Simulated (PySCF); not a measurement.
Gas-phase reaction: 2 trisilylamine + 2 NH2 → 2 N2H2 + 3 Si2H6

Energies from PySCF, thermal terms from the rigid-rotor harmonic-oscillator model, ideal gas at 1 bar. † marks an energy on the PBE0/def2-TZVP geometry and frequencies; other levels use their own. MP2 and CCSD(T) freeze the core. Open shells (unrestricted): NH2 (multiplicity 2); the rest are closed-shell singlets. MP2 isn't extrapolated to the basis-set limit; its ΔH°(298 K) is 371.8 kJ in def2-SVP and 450.2 kJ in def2-TZVPP. CCSD(T) isn't extrapolated to the basis-set limit. The harmonic model lacks anharmonicity and excited electronic states, which grow with temperature; levels with a mode under 35 cm⁻¹ are left out. Internal rotation in trisilylamine, Si2H6 is treated as a harmonic vibration of one conformer, which makes the entropy rough.

```json
[
 {"level": "BLYP/def2-TZVP†", "ΔE electronic, kJ": "300", "ΔH°(298 K), kJ": "302", "ΔS°(298 K), J/K": "136", "ΔG°(1000 K), kJ": "175"},
 {"level": "CCSD(T)/def2-SVP†", "ΔE electronic, kJ": "326", "ΔH°(298 K), kJ": "327", "ΔS°(298 K), J/K": "136", "ΔG°(1000 K), kJ": "201"},
 {"level": "HF/def2-TZVP†", "ΔE electronic, kJ": "571", "ΔH°(298 K), kJ": "572", "ΔS°(298 K), J/K": "136", "ΔG°(1000 K), kJ": "446"},
 {"level": "M06-2X/def2-TZVP†", "ΔE electronic, kJ": "451", "ΔH°(298 K), kJ": "453", "ΔS°(298 K), J/K": "136", "ΔG°(1000 K), kJ": "326"},
 {"level": "MP2/def2-TZVPP†", "ΔE electronic, kJ": "449", "ΔH°(298 K), kJ": "450", "ΔS°(298 K), J/K": "136", "ΔG°(1000 K), kJ": "324"},
 {"level": "PBE/def2-SVP", "ΔE electronic, kJ": "228", "ΔH°(298 K), kJ": "229", "ΔS°(298 K), J/K": "119", "ΔG°(1000 K), kJ": "120"}
]
```
ΔH° is lowest at PBE/def2-SVP and highest at HF/def2-TZVP†. No reference value is set beside these.
